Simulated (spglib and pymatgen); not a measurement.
Data:

```cif
data_Ge8Rh8Sm12
_chemical_formula_sum 'Sm12 Ge8 Rh8'
_space_group_name_H-M_alt 'P 1'
_space_group_IT_number 1
_cell_length_a 5.62729
_cell_length_b 7.95832
_cell_length_c 13.37769
_cell_angle_alpha 90.000
_cell_angle_beta 90.000
_cell_angle_gamma 90.000
loop_
_space_group_symop_operation_xyz
  'x, y, z'
loop_
_atom_site_label
_atom_site_type_symbol
_atom_site_fract_x
_atom_site_fract_y
_atom_site_fract_z
_atom_site_occupancy
Sm1 Sm 0.14567 0.39369 0.09940 1
Sm2 Sm 0.85433 0.60631 0.90060 1
Sm3 Sm 0.85433 0.60631 0.59940 1
Sm4 Sm 0.14567 0.39369 0.40060 1
Sm5 Sm 0.14567 0.10631 0.90060 1
Sm6 Sm 0.85433 0.89369 0.09940 1
Sm7 Sm 0.85433 0.89369 0.40060 1
Sm8 Sm 0.14567 0.10631 0.59940 1
Sm9 Sm 0.63517 0.25626 0.25000 1
Sm10 Sm 0.36483 0.74374 0.75000 1
Sm11 Sm 0.63517 0.24374 0.75000 1
Sm12 Sm 0.36483 0.75626 0.25000 1
Ge1 Ge 0.13852 0.10891 0.25000 1
Ge2 Ge 0.86148 0.89109 0.75000 1
Ge3 Ge 0.13852 0.39109 0.75000 1
Ge4 Ge 0.86148 0.60891 0.25000 1
Ge5 Ge 0.65411 0.25000 0.00000 1
Ge6 Ge 0.34589 0.75000 0.00000 1
Ge7 Ge 0.34589 0.75000 0.50000 1
Ge8 Ge 0.65411 0.25000 0.50000 1
Rh1 Rh 0.37690 0.04036 0.09185 1
Rh2 Rh 0.62310 0.95964 0.90815 1
Rh3 Rh 0.62310 0.95964 0.59185 1
Rh4 Rh 0.37690 0.04036 0.40815 1
Rh5 Rh 0.37690 0.45964 0.90815 1
Rh6 Rh 0.62310 0.54036 0.09185 1
Rh7 Rh 0.62310 0.54036 0.40815 1
Rh8 Rh 0.37690 0.45964 0.59185 1
```

Question: What is the symmetry of this crystal? Give space group, standard cell and sites.

Answer: Orthorhombic, point group mmm, Pearson symbol oP28; the primitive cell holds 28 atoms. Sites, in one of the equivalent choices of origin:

Space group Pbcm (No. 57); a = 5.6273 Å, b = 7.9583 Å, c = 13.3777 Å, α = 90.00°, β = 90.00°, γ = 90.00°

| atom | site | symmetry | x | y | z |
|---|---|---|---|---|---|
| Sm | 8e | 1 | 0.1457 | 0.3937 | 0.0994 |
| Sm | 4d | ..m | 0.6352 | 0.2563 | 0.2500 |
| Ge | 4d | ..m | 0.1385 | 0.1089 | 0.2500 |
| Ge | 4c | 2.. | 0.6541 | 0.2500 | 0.0000 |
| Rh | 8e | 1 | 0.3769 | 0.0404 | 0.0919 |

The structure is the DFT-relaxed one (GGA, GGA+U or r2SCAN) of Materials Project entry mp-1208959. Analysis: spglib and pymatgen, 0.01 Å.
